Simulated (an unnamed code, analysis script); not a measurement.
# ZrMnP: spin spirals and exchange, part 2 of 2

Aim: the energy of ZrMnP as its moments wind into spirals of wavevector q.

unnamed code; PBE, PAW set soft_1.

So far. Step 4 (Collinear start 3: antiferro +-+-): It ends antiferromagnetic, with 1.88 μB on the largest site. Step 6 (Denser mesh): The run ends ferromagnetic, with a net moment of 7.90 μB a cell.

### Step 7. q = (0, 0, 0)

Level of this step: unnamed-code DFT, spin spiral by the generalised Bloch theorem, no spin-orbit coupling; PBE, PAW set soft_1; PAW set soft_1 (unnamed code).

The reference is the same input at q = 0, so that basis and exchange-correlation form match those at other q. Every q is chosen so that q/2 is a mesh vector: every spiral then samples the k-points of q = 0, and much mesh noise cancels.

The input, input.yaml:

```yaml
crystal:
  lattice:
    - [6.4484385102, 0.0, 0.0]
    - [0.0, 3.63143121, 0.0]
    - [0.0, 0.0, 7.5877317903]
  atoms:
    - { symbol: Zr, position: [0.03299612, 0.25, 0.32388589] }
    - { symbol: Zr, position: [0.53299612, 0.25, 0.17611411] }
    - { symbol: Zr, position: [0.46700388, 0.75, 0.82388589] }
    - { symbol: Zr, position: [0.96700388, 0.75, 0.67611411] }
    - { symbol: Mn, position: [0.86521084, 0.75, 0.05990145], spin: 2.01, spin_axis: [1.0, 0.0, 0.0] }
    - { symbol: Mn, position: [0.63478916, 0.25, 0.55990145], spin: 2.01, spin_axis: [1.0, 0.0, 0.0] }
    - { symbol: Mn, position: [0.36521084, 0.75, 0.44009855], spin: 2.01, spin_axis: [1.0, 0.0, 0.0] }
    - { symbol: Mn, position: [0.13478916, 0.25, 0.94009855], spin: 2.01, spin_axis: [1.0, 0.0, 0.0] }
    - { symbol: P, position: [0.76514632, 0.25, 0.87225216] }
    - { symbol: P, position: [0.26514631, 0.25, 0.62774784] }
    - { symbol: P, position: [0.23485368, 0.75, 0.12774784] }
    - { symbol: P, position: [0.73485368, 0.75, 0.37225216] }
kpoints:
  mp_grid: { grid: [4, 8, 4] }
hamiltonian:
  xc: pbe
  pseudopotentials: { kind: paw, paw: { folder: soft_1 } }
scf:
  occupations: { method: fermi_dirac, width: 0.05 }
  max_iter: 120
  convergence: { dr2_threshold: 1.0e-08 }
  lower_state_search: "off"
basis:
  ecutwfc: 420.0
magnetization:
  noncollinear: true
  spin_spiral: { q: [0.0, 0.0, 0.0] }
  spin_locking: { lock_directions: true }
checkpoint:
  read: start
```

Launch:

```sh
$ dft run input.yaml --threads 2 --pin off --max-ram 5632MiB --backend cpu --events-out ev --progress --plain --runs-dir out
```

Numbers of over 12 decimals in the logs are rounded to 6 here.

Log:

```text
Warning: magnetization.spin_spiral: disabling space-group detection — beside a Hubbard shell, its report or a lock it is not worked out which of the operations that keep the spiral keep those too, and one that does not would average them into another order's, and files of the run's orbitals state none, so no spatial operation reduces the k-mesh or symmetrises the density; of a planar spiral with no Hubbard correction or report and no files of its own orbitals, on a mesh that holds points beside their negatives, k and −k, whose spinors are each other's conjugates with the components exchanged, are solved as one point, and the moment along z is held at nought; [rest of the remark cut]
Warning: checkpoint.read: spin treatment differs: saved collinear, current noncollinear; the saved charge density seeds this run and the saved magnetisation is carried along the axis that this deck's starting moments share; the saved density holds an absolute magnetisation of 9.5e0 μB; saved orbitals and DFT+U occupations are not carried; the saved PAW projector densities are carried along that axis
Warning: checkpoint.read: magnetization.spin_spiral differs: saved none, current q = [0, 0, 0]; the saved state is no spin spiral's: the SCF starts from none of its orbitals and from its density, each atom's moment turned about z as a whole to its place on this deck's spiral. A spiral's own state at q: [0, 0, 0] serves better
[...]
Crystal: 12 atoms, lattice volume = 177.682 Å³
Basis set: ecut = 420 eV, 3473 PW (Γ)
Bands: 154, of which v1, the nominal top of the filled ones, is band 128 counted from 1 (127 counted from 0)
Symmetry: 1 space group operations
k-points: 68 of 128
Spin spiral: q = (0, 0, 0) of the reciprocal vectors; moments are told in the frame that turns with it, a site's in that at the site
[...]
SCF iter   1: F=-35366.239794 eV  HF=-35366.239778 eV  |F-HF|=1.60e-5  |Δ(HF+E_count)|=         —  Δρ=5.44e-4  dr2=2.69e-5  dr2_m=1.21e-4  ethr=4.11e-6  |M|=7.87e0 ∫|m|=9.53e0 μB  |m|>n=0.0e0 m-floor=0.0e0 τ_xc=7.9e-7 mc-row=0.0e0  β_m=0.30  ⟨swp⟩=3.0  Hψ=63862  notcnv=0
[...]
spin=Noncollinear: Kerker preconditioning applied to the charge; magnetization (m_x, m_y, m_z) channels mix plain (no charge-response kernel on spin).
SCF iter   2: F=-35366.239811 eV  HF=-35366.239796 eV  |F-HF|=1.53e-5  |Δ(HF+E_count)|=   1.73e-5  Δρ=4.26e-4  dr2=1.10e-5  dr2_m=7.39e-5  ethr=2.10e-8  |M|=7.87e0 ∫|m|=9.53e0 μB  |m|>n=0.0e0 m-floor=0.0e0 τ_xc=2.3e-7 mc-row=0.0e0  β_m=0.65  ⟨swp⟩=2.0  Hψ=18710  notcnv=0
[...]
SCF iter   9: F=-35366.239832 eV  HF=-35366.239832 eV  |F-HF|=3.02e-9  |Δ(HF+E_count)|=   2.04e-8  Δρ=1.50e-6  dr2=4.63e-9  dr2_m=7.84e-10  ethr=7.81e-12  |M|=7.86e0 ∫|m|=9.51e0 μB  |m|>n=0.0e0 m-floor=0.0e0 τ_xc=7.5e-7 mc-row=0.0e0  ⟨swp⟩=1.2  Hψ=23816  notcnv=0
SCF 1 converged in 9 iterations: F = -35366.239832 eV  dr2 = 4.63e-9
[...]
SCF converged after 9 iterations
Stability not checked: this state was not tested for a lower state beside it, because a magnetisation constraint still acts at the end of the SCF (magnetization_constraint; see scf.lower_state_search)
Magnetization: |M| = 7.8611 μB,  M = (+7.8611, +0.0000, +0.0000) μB
Absolute magnetization: 9.5223 μB (∫|m|, with the PAW one-centre terms)
  site 0: m = (-0.0791, -0.0000, +0.0000) μB, |m| = 0.0791 μB  (R = 1.10 Å)
  site 1: m = (-0.0791, -0.0000, +0.0000) μB, |m| = 0.0791 μB  (R = 1.10 Å)
  site 2: m = (-0.0791, +0.0000, +0.0000) μB, |m| = 0.0791 μB  (R = 1.10 Å)
  site 3: m = (-0.0791, +0.0000, +0.0000) μB, |m| = 0.0791 μB  (R = 1.10 Å)
  site 4: m = (+2.0069, +0.0000, +0.0000) μB, |m| = 2.0069 μB  (R = 0.99 Å)
  site 5: m = (+2.0069, -0.0000, +0.0000) μB, |m| = 2.0069 μB  (R = 0.99 Å)
  site 6: m = (+2.0069, +0.0000, +0.0000) μB, |m| = 2.0069 μB  (R = 0.99 Å)
  site 7: m = (+2.0069, -0.0000, +0.0000) μB, |m| = 2.0069 μB  (R = 0.99 Å)
  site 8: m = (-0.0189, +0.0000, +0.0000) μB, |m| = 0.0189 μB  (R = 0.99 Å)
  site 9: m = (-0.0189, +0.0000, +0.0000) μB, |m| = 0.0189 μB  (R = 0.99 Å)
  site 10: m = (-0.0189, -0.0000, +0.0000) μB, |m| = 0.0189 μB  (R = 0.99 Å)
  site 11: m = (-0.0189, -0.0000, +0.0000) μB, |m| = 0.0189 μB  (R = 0.99 Å)
--- Magnetisation constraints (ε_frz = 1.0e-4 eV) ---
  site  kind           target                            achieved (μB)             |Δ|max (μB)  g (eV/μB)                  λ_eff  esc  ok   flags
  4     per_site_axis  ê (+1.000, +0.000, +0.000) ≥0.00  (+2.007, +0.000, +0.000)  4.47e-6      (+0.0e0, +8.9e-6, +0.0e0)  1.000  0    yes
  5     per_site_axis  ê (+1.000, +0.000, +0.000) ≥0.00  (+2.007, -0.000, +0.000)  6.04e-6      (+0.0e0, -1.2e-5, +0.0e0)  1.000  0    yes
  6     per_site_axis  ê (+1.000, +0.000, +0.000) ≥0.00  (+2.007, +0.000, +0.000)  5.25e-6      (+0.0e0, +1.0e-5, +0.0e0)  1.000  0    yes
  7     per_site_axis  ê (+1.000, +0.000, +0.000) ≥0.00  (+2.007, -0.000, +0.000)  3.55e-6      (+0.0e0, -7.1e-6, +0.0e0)  1.000  0    yes
Free energy (F): -35366.239832 eV
[...]
Internal energy: -35366.203591 eV  (E = F + TS)
E sigma→0 (E₀):  -35366.221711 eV
Entropy (-TS):   -0.036241 eV (-3.020 meV/atom)
Fermi energy:    16.079611 eV
[...]
```

Wall time 9.3 min (2 threads of Arm Neoverse V1, shared host); peak memory 3 GiB.

The largest moment is 2.01 μB, against 2.01 μB in the collinear run.

### Step 8. q = (0, 0, 0.5)

Only q changes. The cell stays that of the crystal, since the generalised Bloch theorem carries the rotation from cell to cell.

input.yaml, as its differences from that of step 7:

```diff
@@ -32,3 +32,3 @@
   noncollinear: true
-  spin_spiral: { q: [0.0, 0.0, 0.0] }
+  spin_spiral: { q: [0.0, 0.0, 0.5] }
   spin_locking: { lock_directions: true }
```

Log:

```text
[...]
Crystal: 12 atoms, lattice volume = 177.682 Å³
Basis set: ecut = 420 eV, 3473 PW (Γ)
Bands: 154, of which v1, the nominal top of the filled ones, is band 128 counted from 1 (127 counted from 0)
Symmetry: 1 space group operations
k-points: 68 of 128
[...]
SCF iter  14: F=-35366.139630 eV  HF=-35366.139630 eV  |F-HF|=1.61e-9  |Δ(HF+E_count)|=   4.42e-8  Δρ=1.47e-6  dr2=8.05e-10  dr2_m=1.40e-9  ethr=7.81e-12  |M|=7.73e0 ∫|m|=9.56e0 μB  |m|>n=0.0e0 m-floor=0.0e0 τ_xc=9.2e-2 mc-row=0.0e0  ⟨swp⟩=2.0  Hψ=19456  notcnv=0
SCF 1 converged in 14 iterations: F = -35366.139630 eV  dr2 = 8.05e-10
[...]
SCF converged after 14 iterations
[...]
Magnetization: |M| = 7.7340 μB,  M = (+7.7340, -0.0000, +0.0000) μB
Absolute magnetization: 9.5729 μB (∫|m|, with the PAW one-centre terms)
  site 0: m = (-0.0739, +0.0299, +0.0000) μB, |m| = 0.0797 μB  (R = 1.10 Å)
  site 1: m = (-0.0739, -0.0299, +0.0000) μB, |m| = 0.0797 μB  (R = 1.10 Å)
  site 2: m = (-0.0739, +0.0299, +0.0000) μB, |m| = 0.0797 μB  (R = 1.10 Å)
  site 3: m = (-0.0739, -0.0299, +0.0000) μB, |m| = 0.0797 μB  (R = 1.10 Å)
  site 4: m = (+1.9944, -0.0023, +0.0000) μB, |m| = 1.9944 μB  (R = 0.99 Å)
  site 5: m = (+1.9944, -0.0023, +0.0000) μB, |m| = 1.9944 μB  (R = 0.99 Å)
  site 6: m = (+1.9944, +0.0023, +0.0000) μB, |m| = 1.9944 μB  (R = 0.99 Å)
  site 7: m = (+1.9944, +0.0023, +0.0000) μB, |m| = 1.9944 μB  (R = 0.99 Å)
  site 8: m = (-0.0132, +0.0064, +0.0000) μB, |m| = 0.0147 μB  (R = 0.99 Å)
  site 9: m = (-0.0132, -0.0064, +0.0000) μB, |m| = 0.0146 μB  (R = 0.99 Å)
  site 10: m = (-0.0132, -0.0064, +0.0000) μB, |m| = 0.0147 μB  (R = 0.99 Å)
  site 11: m = (-0.0132, +0.0064, +0.0000) μB, |m| = 0.0146 μB  (R = 0.99 Å)
--- Magnetisation constraints (ε_frz = 1.0e-4 eV) ---
[...]
4     per_site_axis  ê (+1.000, +0.000, +0.000) ≥0.00  (+1.994, -0.002, +0.000)  2.29e-3      (+0.0e0, -4.6e-3, +0.0e0)  1.000  0    yes
  5     per_site_axis  ê (+1.000, +0.000, +0.000) ≥0.00  (+1.994, -0.002, +0.000)  2.29e-3      (+0.0e0, -4.6e-3, +0.0e0)  1.000  0    yes
  6     per_site_axis  ê (+1.000, +0.000, +0.000) ≥0.00  (+1.994, +0.002, +0.000)  2.29e-3      (+0.0e0, +4.6e-3, +0.0e0)  1.000  0    yes
  7     per_site_axis  ê (+1.000, +0.000, +0.000) ≥0.00  (+1.994, +0.002, +0.000)  2.29e-3      (+0.0e0, +4.6e-3, +0.0e0)  1.000  0    yes
Free energy (F): -35366.139630 eV
[...]
Internal energy: -35366.092134 eV  (E = F + TS)
E sigma→0 (E₀):  -35366.115882 eV
Entropy (-TS):   -0.047496 eV (-3.958 meV/atom)
Fermi energy:    16.088934 eV
[...]
```

It took 12 min on 2 threads; peak memory 3.1 GiB.

The energy of the cell lies 100 meV above that at q = 0, and the largest moment is 1.99 μB against 2.01 μB.

### Step 9. q = (0, 0.25, 0)

input.yaml, as its differences from that of step 8:

```diff
@@ -32,3 +32,3 @@
   noncollinear: true
-  spin_spiral: { q: [0.0, 0.0, 0.5] }
+  spin_spiral: { q: [0.0, 0.25, 0.0] }
   spin_locking: { lock_directions: true }
```

Log:

```text
[...]
Crystal: 12 atoms, lattice volume = 177.682 Å³
Basis set: ecut = 420 eV, 3473 PW (Γ)
Bands: 154, of which v1, the nominal top of the filled ones, is band 128 counted from 1 (127 counted from 0)
Symmetry: 1 space group operations
k-points: 68 of 128
[...]
7     per_site_axis  ê (+1.000, +0.000, +0.000) ≥0.00  (+1.927, +0.000, +0.000)  2.60e-6      (+0.0e0, +5.2e-6, +0.0e0)  1.000  0    yes
Free energy (F): -35365.970562 eV
[...]
Internal energy: -35365.926818 eV  (E = F + TS)
E sigma→0 (E₀):  -35365.948690 eV
Entropy (-TS):   -0.043744 eV (-3.645 meV/atom)
Fermi energy:    16.062969 eV
[...]
[key lines of the parts left out:]
SCF converged after 13 iterations
Magnetization: |M| = 7.3317 μB,  M = (+7.3317, -0.0000, +0.0000) μB
```

Elapsed: 12 min, on 2 threads; peak memory 3.1 GiB; 24 min of CPU time.

The energy of the cell lies 269 meV above that at q = 0, and the largest moment is 1.93 μB against 2.01 μB.

### Step 10. q = (0.5, 0, 0)

input.yaml, as its differences from that of step 9:

```diff
@@ -32,3 +32,3 @@
   noncollinear: true
-  spin_spiral: { q: [0.0, 0.25, 0.0] }
+  spin_spiral: { q: [0.5, 0.0, 0.0] }
   spin_locking: { lock_directions: true }
```

Log:

```text
[...]
Crystal: 12 atoms, lattice volume = 177.682 Å³
Basis set: ecut = 420 eV, 3473 PW (Γ)
Bands: 154, of which v1, the nominal top of the filled ones, is band 128 counted from 1 (127 counted from 0)
Symmetry: 1 space group operations
k-points: 68 of 128
[...]
7     per_site_axis  ê (+1.000, +0.000, +0.000) ≥0.00  (+1.959, -0.004, +0.000)  3.75e-3      (+0.0e0, -7.5e-3, +0.0e0)  1.000  0    yes
Free energy (F): -35366.085742 eV
[...]
Internal energy: -35366.038621 eV  (E = F + TS)
E sigma→0 (E₀):  -35366.062182 eV
Entropy (-TS):   -0.047120 eV (-3.927 meV/atom)
Fermi energy:    16.096279 eV
[...]
[key lines of the parts left out:]
SCF converged after 16 iterations
Magnetization: |M| = 7.4859 μB,  M = (+7.4859, +0.0000, +0.0000) μB
```

Run time: 15 min. Hardware: 2 threads; peak memory 3.1 GiB; 30 min of CPU time.

The energy of the cell lies 154 meV above that at q = 0, and the largest moment is 1.96 μB against 2.01 μB.

### Step 11. q = (0.5, 0.5, 0)

input.yaml, as its differences from that of step 10:

```diff
@@ -32,3 +32,3 @@
   noncollinear: true
-  spin_spiral: { q: [0.5, 0.0, 0.0] }
+  spin_spiral: { q: [0.5, 0.5, 0.0] }
   spin_locking: { lock_directions: true }
```

Log:

```text
[...]
Crystal: 12 atoms, lattice volume = 177.682 Å³
Basis set: ecut = 420 eV, 3473 PW (Γ)
Bands: 154, of which v1, the nominal top of the filled ones, is band 128 counted from 1 (127 counted from 0)
Symmetry: 1 space group operations
k-points: 68 of 128
[...]
7     per_site_axis  ê (+1.000, +0.000, +0.000) ≥0.00  (+1.852, -0.001, +0.000)  7.16e-4      (+0.0e0, -1.4e-3, +0.0e0)  1.000  0    yes
Free energy (F): -35365.594651 eV
[...]
Internal energy: -35365.516642 eV  (E = F + TS)
E sigma→0 (E₀):  -35365.555646 eV
Entropy (-TS):   -0.078009 eV (-6.501 meV/atom)
Fermi energy:    16.055821 eV
[...]
[key lines of the parts left out:]
SCF converged after 22 iterations
Magnetization: |M| = 6.7450 μB,  M = (+6.7450, +0.0000, +0.0000) μB
```

The job ended after 20 min (2 threads; peak memory 3.2 GiB).

The energy of the cell lies 645 meV above that at q = 0, and the largest moment is 1.85 μB against 2.01 μB.

The other 2 runs of this kind were made alike; their results stand in the table below.

### Step 12. Side runs that gave no result

| changed | outcome |
| --- | --- |
| magnetization | refused or stopped by the program |

### Step 13. E(q)

| q (reciprocal lattice) | path length (1/Å) | E(q) − E(0) (meV a magnetic atom) | \|m\| Mn no. 5 (μB) | \|m\| Mn no. 6 (μB) | \|m\| Mn no. 7 (μB) | \|m\| Mn no. 8 (μB) |
| --- | --- | --- | --- | --- | --- | --- |
| (0, 0, 0) | 0.000 | 0.00 | 2.01 | 2.01 | 2.01 | 2.01 |
| (0.5, 0, 0) | 0.487 | 38.55 | 1.96 | 1.96 | 1.96 | 1.96 |
| (0.5, 0.25, 0) | 0.920 | 85.06 | 1.91 | 1.91 | 1.91 | 1.91 |
| (0.5, 0.5, 0) | 1.352 | 161.30 | 1.85 | 1.85 | 1.85 | 1.85 |
| (0, 0.5, 0) | 1.839 | 153.92 | 1.85 | 1.85 | 1.85 | 1.85 |
| (0, 0.25, 0) | 2.272 | 67.32 | 1.93 | 1.93 | 1.93 | 1.93 |
| (0, 0, 0) | 2.705 | 0.00 | 2.01 | 2.01 | 2.01 | 2.01 |
| (0, 0, 0.5) | 3.119 | 25.06 | 1.99 | 1.99 | 1.99 | 1.99 |

### Step 14. What came out

| Item | Value |
| --- | --- |
| lowest point of the path | q = 0 |
| highest point | 161 meV a magnetic atom |

What this shows: No spiral that was run lies below the ferromagnetic state at q = 0, and winding the moments costs up to 161 meV a magnetic atom. The moments change by at most 8 % from their size at q = 0, a modest change. No spin model is given, since this treatment keeps to cells with one magnetic atom. States with other phases between the sublattices can lie lower than any point of this path. The 7 spiral runs took 1.6 h of wall time, added up. The mesh is modest for this system and can leave errors of some meV. Energies are free energies at a smearing of 0.05 eV, and with partly filled levels differences shift, at times strongly, as the smearing goes to zero. In doubt: the program's search for lower states was switched off, so a lower magnetic state than those reached may exist.

[Logs and program files are shortened in this print: banners, set-up blocks, solver, clock and traceback lines can be left out without a mark of their own.]

[Logs are printed without paths, hosts, clocks, repeated set-up lines and the standing remarks that a program may print on its own settings, such as how far it seeks lower states.]

[Hosts, paths, dates, database ids (printed as entryN), source tags and the programs' standing remarks are cut or masked in the printed files.]
